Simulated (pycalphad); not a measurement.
# Effect of Ti content in Al-Ti

CALPHAD calculation (pycalphad, COST 507 light-alloy database (1999)), 1 atm. The database dates from 1999; later assessments differ in places, in temperatures and in the compounds included. Amounts are mole fractions of atoms.

```csv
alloy,liquidus (°C),first solid,solidus (°C),phases at 427 °C
Al-0.19Ti (at.%),751,AL3M_D022,661,"fcc 1.00, AL3M_D022 under 0.01"
Al-0.26Ti (at.%),782,AL3M_D022,662,"fcc 1.00, AL3M_D022 under 0.01"
Al-0.39Ti (at.%),825,AL3M_D022,663,"fcc 0.99, AL3M_D022 0.01"
Al-0.52Ti (at.%),858,AL3M_D022,664,"fcc 0.98, AL3M_D022 0.02"
```

Database names, with the compositions (at.%) that they take in these runs: AL3M_D022: Al 75 Ti 25.
